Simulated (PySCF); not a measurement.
Input file for PySCF: R-MP2/6-31G* on CH4S (SMILES CS).

```python
from pyscf import gto, scf, dft, mp
from pyscf.data.elements import chemcore

mol = gto.M(
    atom='''
    C    -1.05476741   -0.56224440    3.59050750
    S     0.42567403    0.48360116    3.40625083
    H    -0.97176933   -1.21283414    4.45832893
    H    -1.89067606    0.11919120    3.73932182
    H    -1.23165221   -1.14773712    2.69048261
    H     1.30628529   -0.51048415    3.20842889
    ''',
    basis='6-31g*',
    cart=True,
    charge=0, spin=0, verbose=3, max_memory=1800)
mf = scf.RHF(mol)
mf.conv_tol = 1e-8
mf.max_cycle = 100
mf.kernel()
if not mf.converged:
    mf = mf.newton().run(mf.mo_coeff, mf.mo_occ)
pt = mp.MP2(mf, frozen=chemcore(mol)).run()
```

Program output:

```
converged SCF energy = -437.700020530342
E(RMP2) = -437.952614438664  E_corr = -0.252593908321834
E(SCS-RMP2) = -437.95418556613  E_corr = -0.254165035788696
```

The run converged.

Cost: around 0.4 core-seconds (rough).
